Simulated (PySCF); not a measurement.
Gas-phase reaction: BHCl2 + 2 HCl + NH = H2BNH2 + 2 Cl2

Method: PySCF energies plus ideal-gas RRHO corrections (1 bar). † marks an energy on the PBE0/def2-TZVP geometry and frequencies. MP2 and CCSD(T) freeze the core. Open shells (unrestricted): NH (multiplicity 3); the rest are closed-shell singlets. H2BNH2: computed as isolated molecules; such fragments, hydroxides, amides, oligomers or adducts are transient or little studied in the gas. MP2 isn't extrapolated to the basis-set limit. CCSD(T) isn't extrapolated to the basis-set limit.

ωB97X-V/def2-TZVP† gives ΔH°(298 K) = -9 kJ.

Q: What do PBE/def2-TZVP†, MP2/def2-SVP†, CCSD(T)/def2-TZVPP† give?

A: PBE/def2-TZVP†: -45 kJ; MP2/def2-SVP†: 83 kJ; CCSD(T)/def2-TZVPP†: 28 kJ. For scale, ΔH°(298 K) is -9 kJ at this level, -14 kJ at ωB97M-V/def2-TZVP†, and runs from -392 to 220 kJ over the 20 levels computed.
